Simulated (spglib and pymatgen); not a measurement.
Total pair distribution g(r) of the ideal crystal, all pairs weighted alike, broadened by a Gaussian of σ = 0.08 Å:

(r (Å), g(r)): (2.4, 0.00); (2.5, 0.07); (2.6, 1.04); (2.7, 3.46); (2.8, 2.41); (2.9, 0.37); (3.0, 0.38); (3.1, 1.55); (3.2, 1.52); (3.3, 0.84); (3.4, 0.76); (3.5, 0.28); (3.6, 0.48); (3.7, 1.26); (3.8, 2.88); (3.9, 3.06); (4.0, 1.06); (4.1, 0.73); (4.2, 1.17); (4.3, 1.23); (4.4, 0.69); (4.5, 0.28); (4.6, 0.59); (4.7, 0.50); (4.8, 0.54); (4.9, 0.86); (5.0, 0.73); (5.1, 0.63); (5.2, 1.12); (5.3, 1.54); (5.4, 1.49); (5.5, 1.29); (5.6, 0.87); (5.7, 0.46); (5.8, 0.61); (5.9, 0.87); (6.0, 0.71)

### Question
To which candidate does the pair distribution belong?
A) KCaCl3, Pnma (No. 62), a = 7.5917 Å, b = 10.4579 Å, c = 7.2090 Å, α = β = γ = 90.00°
B) KMgCl3, Pnma (No. 62), a = 6.9985 Å, b = 9.9160 Å, c = 6.9559 Å, α = β = γ = 90.00°
C) KCdCl3, Pnma (No. 62), a = 8.8506 Å, b = 4.0137 Å, c = 14.6107 Å, α = β = γ = 90.00°
D) KCaF3, Pnma (No. 62), a = 6.2206 Å, b = 8.7158 Å, c = 6.1278 Å, α = β = γ = 90.00°

### Answer
A, KCaCl3, Pnma (No. 62), a = 7.5917 Å, b = 10.4579 Å, c = 7.2090 Å, α = β = γ = 90.00°

Other candidates: KCaF3, DFT-relaxed, Materials Project mp-5926; KCdCl3, DFT-relaxed, Materials Project mp-23442; KMgCl3, DFT-relaxed, Materials Project mp-27865.

The structure is the DFT-relaxed one (GGA, GGA+U or r2SCAN) of Materials Project entry mp-1211643. (spglib and pymatgen; tolerance 0.01 Å.)
